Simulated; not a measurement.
Space group Pm-3n (No. 223); a = b = c = 5.372 Å, α = β = γ = 90.00°

| atom | site | symmetry | x | y | z |
|---|---|---|---|---|---|
| Al | 6c | -4m.2 | 0.0000 | 0.5000 | 0.2500 |
| N | 6d | -4m.2 | 0.0000 | 0.2500 | 0.5000 |

Problem. Expand the sites to the full conventional cell.

Solution. 12 atoms, in fractional coordinates:

```tsv
atom	x	y	z
Al	0.0000	0.5000	0.2500
Al	0.0000	0.5000	0.7500
Al	0.2500	0.0000	0.5000
Al	0.5000	0.2500	0.0000
Al	0.5000	0.7500	0.0000
Al	0.7500	0.0000	0.5000
N	0.0000	0.2500	0.5000
N	0.0000	0.7500	0.5000
N	0.2500	0.5000	0.0000
N	0.5000	0.0000	0.2500
N	0.5000	0.0000	0.7500
N	0.7500	0.5000	0.0000
```

Relaxed structure: PBE, not spin-polarised, no dispersion term. These elements were put into this structure type; it need not be a real phase. By spglib and pymatgen, symprec 0.01 Å.
